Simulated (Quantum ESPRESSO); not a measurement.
Quantum ESPRESSO 7.5, DFT, PBE, plane waves, PseudoDojo 0.5 standard norm-conserving PBE (local tails restored to the Coulomb form): a series of growing systems, each on 32 ranks. The k mesh and basis are held over the series and aren't claimed converged, least of all for the small cells.

```yaml
task: scf
k mesh: gamma
ecutwfc: 36 Ry
ecutrho: 144 Ry
occupations: smearing
smearing: mv
degauss: 0.02 Ry
tprnfor: true
tstress: false
k-point pools (-nk): 1
diagonalization: david (default)
mixing_mode: plain (default)
mixing_beta: 0.7 (default)
mixing_ndim: 8 (default)
```

Hardware: AMD EPYC (Zen 5), 96 cores on 1 socket, no SMT, 12 L3 cache groups; 94 cores' worth of CPU time may be used.

Wall times, medians of two to five repeats, each run alone on the node (launch to exit). Processes are pinned to neighbouring cores unless said otherwise. The times hold for this build (conda-forge: Open MPI 5.0, OpenMP, OpenBLAS 0.3.34 (pthreads), FFTW, ScaLAPACK, ELPA). Scratch files lie in a memory file system.

Measured:

| system | conv_thr | bands | electrons | G-vectors of the density | SCF iterations | wall time | peak memory |
|---|---|---|---|---|---|---|---|
| unreconstructed Si(100) slab of 3 layers, 2x2, atoms displaced (Si12), unrelaxed, 12 atoms | 1.2e-08 Ry | 29 | 48 | 97117 | 17 | 1.18 s | 0.60 GiB |
| unreconstructed Si(100) slab of 4 layers, 2x2, atoms displaced (Si16), unrelaxed, 16 atoms | 1.6e-08 Ry | 38 | 64 | 104950 | 20 | 1.47 s | 0.68 GiB |
| unreconstructed Si(100) slab of 6 layers, 2x2, atoms displaced (Si24), unrelaxed, 24 atoms | 2.4e-08 Ry | 58 | 96 | 120748 | 28 | 2.44 s | 0.78 GiB |

Still to run:

```tsv
system	conv_thr	bands	electrons	G-vectors of the density
unreconstructed Si(100) slab of 8 layers, 2x2, atoms displaced (Si32), unrelaxed, 32 atoms	3.2e-08 Ry	77	128	136533
unreconstructed Si(100) slab of 12 layers, 2x2, atoms displaced (Si48), unrelaxed, 48 atoms	4.8e-08 Ry	115	192	168085
unreconstructed Si(100) slab of 16 layers, 2x2, atoms displaced (Si64), unrelaxed, 64 atoms	6.4e-08 Ry	154	256	199505
```

Q: Estimate time and memory of the remaining systems.

A: The two largest measured give a power of ln(2.44/1.47) / ln(24/16) = 1.25 in the count of atoms; the table sets what it predicts beside the runs.

| system | time by that power | SCF iterations | wall time | peak memory |
|---|---|---|---|---|
| unreconstructed Si(100) slab of 8 layers, 2x2, atoms displaced (Si32), unrelaxed, 32 atoms | 3.5 s | 25 | 3.00 s | 0.90 GiB |
| unreconstructed Si(100) slab of 12 layers, 2x2, atoms displaced (Si48), unrelaxed, 48 atoms | 5.8 s | 31 | 6.42 s | 1.2 GiB |
| unreconstructed Si(100) slab of 16 layers, 2x2, atoms displaced (Si64), unrelaxed, 64 atoms | 8.3 s | 32 | 9.42 s | 1.5 GiB |

From the smallest system to the largest the time grows as the power 1.2 of the count of atoms; from step to step the powers are 0.8, 1.2, 0.7, 1.9, 1.3. In the smallest, launch, exit and the like take 0.59 s of the 1.2 s.
